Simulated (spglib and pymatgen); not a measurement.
Consider the following.

```
Cu(IrS2)2
1.0
    0.00000     4.93285     4.93285
    4.93285     0.00000     4.93285
    4.93285     4.93285     0.00000
Cu Ir S
2 4 8
Direct
  0.25000   0.25000   0.25000
  0.00000   0.00000   0.00000
  0.62500   0.62500   0.12500
  0.62500   0.12500   0.62500
  0.62500   0.62500   0.62500
  0.12500   0.62500   0.62500
  0.38474   0.84578   0.38474
  0.86526   0.86526   0.86526
  0.84578   0.38474   0.38474
  0.86526   0.86526   0.40422
  0.38474   0.38474   0.84578
  0.40422   0.86526   0.86526
  0.38474   0.38474   0.38474
  0.86526   0.40422   0.86526
```

Q: Find the space group, the conventional cell and the occupied Wyckoff positions.

A: Cubic, point group m-3m, Pearson symbol cF56, spinel structure; the primitive cell holds 14 atoms. Sites, in one of the equivalent choices of origin:

Space group Fd-3m, origin choice 1 (No. 227); a = 9.866 Å, b = 9.866 Å, c = 9.866 Å, α = 90.00°, β = 90.00°, γ = 90.00°

```json
[
 {"atom": "Cu", "site": "8b", "symmetry": "-43m", "x": "0.5000", "y": "0.5000", "z": "0.5000"},
 {"atom": "Ir", "site": "16c", "symmetry": ".-3m", "x": "0.1250", "y": "0.1250", "z": "0.1250"},
 {"atom": "S", "site": "32e", "symmetry": ".3m", "x": "0.3653", "y": "0.3653", "z": "0.3653"}
]
```

The structure is the DFT-relaxed one (GGA, GGA+U or r2SCAN) of Materials Project entry mp-15065. By spglib and pymatgen, symprec 0.01 Å.
